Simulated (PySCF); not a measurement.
Gas-phase reaction: 2 InCl + 3 Br₂ ⇌ 2 InBr₃ + 2 Cl

Energies from PySCF, thermal terms from the rigid-rotor harmonic-oscillator model, ideal gas at 1 bar. † marks an energy on the PBE0/def2-TZVP geometry and frequencies; other levels use their own. CCSD(T) freezes the core. Open shells (unrestricted): Cl (multiplicity 2); the rest are closed-shell singlets. Spin-orbit splitting is ignored; it lowers the true energy and changes the entropy of Cl. B3LYP is the form with VWN-RPA correlation. In: scalar-relativistic def2 core potential, no spin-orbit coupling. Br: all electrons, no relativistic terms. CCSD(T) isn't extrapolated to the basis-set limit.

```
level               ΔH°(298 K), kJ
------------------  --------------
B3LYP/def2-TZVP†                 ?
CCSD(T)/def2-SVP†                ?
PBE/def2-SVP                  -144
PBE/def2-TZVP†                   ?
PBE0/def2-SVP†                -227
LDA/def2-TZVP†                -127
ωB97M-V/def2-TZVP†               ?
ωB97X-V/def2-TZVP†            -251
```

Complete the blanks.


- B3LYP/def2-TZVP†, ΔH°(298 K), kJ: -158
- CCSD(T)/def2-SVP†, ΔH°(298 K), kJ: -338
- PBE/def2-TZVP†, ΔH°(298 K), kJ: -131
- ωB97M-V/def2-TZVP†, ΔH°(298 K), kJ: -225
